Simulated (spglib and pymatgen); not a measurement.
Space group I4/mmm (No. 139); a = 4.1323 Å, b = 4.1323 Å, c = 7.5190 Å, α = 90.00°, β = 90.00°, γ = 90.00°

```
atom  site  symmetry       x       y       z
----  ----  --------  ------  ------  ------
In      2a     4/mmm  0.0000  0.0000  0.0000
Pd      4d      -4m2  0.0000  0.5000  0.2500
Pd      2b     4/mmm  0.0000  0.0000  0.5000
```

Q: Describe the stacking of atomic layers parallel to (101) and the surface mesh of an ideal cut.

A: Surface mesh 4.132 Å × 4.761 Å, angle 115.7°, area 17.73 Å². The stacking repeats (up to a lateral shift) every 3.621 Å. Layers (atoms within 0.1 Å grouped), per mesh:

| layer | height (Å) | atoms | gap to next (Å) |
|---|---|---|---|
| 1 | 0.00 | Pd | 0.91 |
| 2 | 0.91 | In | 0.91 |
| 3 | 1.81 | Pd | 0.91 |
| 4 | 2.72 | Pd | 0.91 |

Coordinates from mp-1007664 of the Materials Project (computed, not measured). By spglib and pymatgen, symprec 0.01 Å.
